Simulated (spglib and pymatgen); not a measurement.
Ca2IrRhO6: a form to analyse

Space group C2/m (No. 12); a = 9.806 Å, b = 3.147 Å, c = 7.318 Å, α = γ = 90.00°, β = 90.06°

```csv
atom,site,symmetry,x,y,z
Ca,4i,m,0.2491,0.0000,0.2433
Ir,2c,2/m,0.5000,0.5000,0.5000
Rh,2a,2/m,0.0000,0.0000,0.0000
O,4i,m,0.0770,0.0000,0.7473
O,4i,m,0.1269,0.5000,0.0509
O,4i,m,0.3741,0.0000,0.5522
```

Question: List the spots of the zero-order Laue zone for the beam along [100].

Answer: one of each Friedel pair, out to 0.96 1/Å (kinematic intensities, thin crystal, no double diffraction; above 0.5 % of the strongest):

```tsv
hkl	g (1/Å)	d (Å)	I (%)
001	0.137	7.318	1.0
002	0.273	3.659	17
003	0.410	2.439	1.6
004	0.547	1.830	95
020	0.635	1.574	100
022	0.692	1.446	7.6
0 2 -2	0.692	1.446	7.6
023	0.756	1.322	0.6
0 2 -3	0.756	1.322	0.6
024	0.838	1.193	38
0 2 -4	0.838	1.193	38
007	0.956	1.045	0.6
```

The structure is the DFT-relaxed one (GGA, GGA+U or r2SCAN) of Materials Project entry mp-1227404. Analysis: spglib and pymatgen, 0.01 Å.
